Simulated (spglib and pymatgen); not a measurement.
```cif
data_C8N8Pt2Tl4
_chemical_formula_sum 'Tl4 Pt2 C8 N8'
_space_group_name_H-M_alt 'P21/c'
_space_group_IT_number 14
_space_group_name_Hall '-P 2ybc'
_cell_length_a 6.33340
_cell_length_b 7.39777
_cell_length_c 10.05051
_cell_angle_alpha 90.000
_cell_angle_beta 112.617
_cell_angle_gamma 90.000
loop_
_atom_site_label
_atom_site_type_symbol
_atom_site_symmetry_multiplicity
_atom_site_Wyckoff_symbol
_atom_site_fract_x
_atom_site_fract_y
_atom_site_fract_z
_atom_site_occupancy
Tl1 Tl 4 e 0.31119 0.15341 0.08146 1
Pt1 Pt 2 c 0.00000 0.00000 0.50000 1
C1 C 4 e 0.27777 0.65849 0.06572 1
C2 C 4 e 0.00717 0.50185 0.20038 1
N1 N 4 e 0.01541 0.49360 0.31864 1
N2 N 4 e 0.56876 0.26163 0.39355 1
```

Decompose the zone-centre vibrations into irreducible representations and say which are IR or Raman active.

Point group 2/m, 22 atoms in the primitive cell, 66 modes. Γ = 15Ag + 15Bg + 18Au + 18Bu. Acoustic: Au + 2Bu. IR active: 17Au + 16Bu. Raman active: 15Ag + 15Bg. Silent: none. (Labels as in phonopy's character tables, standard setting.)

State what symmetry allows for the dielectric, piezoelectric and elastic tensors.


- Point group = 2/m
- Centre of inversion = yes
- Chiral (Sohncke) group = no
- Spontaneous polarisation = forbidden
- Dielectric tensor = 4 independent; non-zero ε11, ε22, ε33, ε13
- Piezoelectric tensor = all zero
- Elastic tensor = 13 independent; non-zero C11, C12, C13, C15, C22, C23, C25, C33, C35, C44, C46, C55, C66

(Cartesian frame: b along y, a along x; Voigt indices.)

The structure is the DFT-relaxed one (GGA, GGA+U or r2SCAN) of Materials Project entry mp-621092. (spglib and pymatgen; tolerance 0.01 Å.)
